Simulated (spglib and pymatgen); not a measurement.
```cif
data_Ce6P17Pd6
_chemical_formula_sum 'Ce6 P17 Pd6'
_space_group_name_H-M_alt 'P 1'
_space_group_IT_number 1
_cell_length_a 8.93859
_cell_length_b 8.93859
_cell_length_c 8.93859
_cell_angle_alpha 109.471
_cell_angle_beta 109.471
_cell_angle_gamma 109.471
loop_
_space_group_symop_operation_xyz
  'x, y, z'
loop_
_atom_site_label
_atom_site_type_symbol
_atom_site_fract_x
_atom_site_fract_y
_atom_site_fract_z
_atom_site_occupancy
Ce1 Ce 0.28316 0.00000 0.28316 1
Ce2 Ce 0.00000 0.28316 0.28316 1
Ce3 Ce 0.71684 0.00000 0.71684 1
Ce4 Ce 0.00000 0.71684 0.71684 1
Ce5 Ce 0.28316 0.28316 0.00000 1
Ce6 Ce 0.71684 0.71684 0.00000 1
P1 P 0.78624 0.78624 0.42564 1
P2 P 0.21376 0.63940 0.00000 1
P3 P 0.36060 0.36060 0.57436 1
P4 P 0.63940 0.21376 0.00000 1
P5 P 0.42564 0.78624 0.78624 1
P6 P 0.00000 0.21376 0.63940 1
P7 P 0.57436 0.36060 0.36060 1
P8 P 0.00000 0.63940 0.21376 1
P9 P 0.78624 0.42564 0.78624 1
P10 P 0.63940 0.00000 0.21376 1
P11 P 0.36060 0.57436 0.36060 1
P12 P 0.21376 0.00000 0.63940 1
P13 P 0.00000 0.00000 0.42240 1
P14 P 0.00000 0.42240 0.00000 1
P15 P 0.57760 0.57760 0.57760 1
P16 P 0.42240 0.00000 0.00000 1
P17 P 0.00000 0.00000 0.00000 1
Pd1 Pd 0.25000 0.50000 0.75000 1
Pd2 Pd 0.50000 0.25000 0.75000 1
Pd3 Pd 0.75000 0.50000 0.25000 1
Pd4 Pd 0.50000 0.75000 0.25000 1
Pd5 Pd 0.75000 0.25000 0.50000 1
Pd6 Pd 0.25000 0.75000 0.50000 1
```

Question: Find the space group, the conventional cell and the occupied Wyckoff positions.

Answer: Cubic, point group -43m, Pearson symbol cI58; the primitive cell holds 29 atoms. Sites, in one of the equivalent choices of origin:

Space group I-43m (No. 217); a = b = c = 10.3214 Å, α = β = γ = 90.00°

```json
[
 {"atom": "Ce", "site": "12e", "symmetry": "2.mm", "x": "0.0000", "y": "0.0000", "z": "0.2832"},
 {"atom": "P", "site": "24g", "symmetry": "..m", "x": "0.0734", "y": "0.2872", "z": "0.2872"},
 {"atom": "P", "site": "8c", "symmetry": ".3m", "x": "0.2888", "y": "0.2888", "z": "0.2888"},
 {"atom": "P", "site": "2a", "symmetry": "-43m", "x": "0.0000", "y": "0.0000", "z": "0.0000"},
 {"atom": "Pd", "site": "12d", "symmetry": "-4..", "x": "0.0000", "y": "0.2500", "z": "0.5000"}
]
```

The structure is the DFT-relaxed one (GGA, GGA+U or r2SCAN) of Materials Project entry mp-504776. By spglib and pymatgen, symprec 0.01 Å.
